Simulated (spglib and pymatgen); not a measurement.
```cif
data_Cd2Na6
_chemical_formula_sum 'Na6 Cd2'
_space_group_name_H-M_alt 'P63/mmc'
_space_group_IT_number 194
_space_group_name_Hall '-P 6c 2c'
_cell_length_a 6.97132
_cell_length_b 6.97132
_cell_length_c 5.61561
_cell_angle_alpha 90.000
_cell_angle_beta 90.000
_cell_angle_gamma 120.000
loop_
_atom_site_label
_atom_site_type_symbol
_atom_site_symmetry_multiplicity
_atom_site_Wyckoff_symbol
_atom_site_fract_x
_atom_site_fract_y
_atom_site_fract_z
_atom_site_occupancy
Na1 Na 6 h 0.17411 0.34823 0.25000 1
Cd1 Cd 2 d 0.66667 0.33333 0.25000 1
```

**Question.** What layers does a cut along (001) meet, and what is the surface unit cell?

**Answer.** Surface mesh 6.971 Å × 6.971 Å, angle 120.0°, area 42.09 Å². The stacking repeats (up to a lateral shift) every 5.616 Å. Layers (atoms within 0.1 Å grouped), per mesh:

```
layer  height (Å)   atoms  gap to next (Å)
-----  ----------  ------  ---------------
1            0.00  Cd Na3             2.81
2            2.81  Cd Na3             2.81
```

The structure is the DFT-relaxed one (GGA, GGA+U or r2SCAN) of Materials Project entry mp-983509. (spglib and pymatgen; tolerance 0.01 Å.)
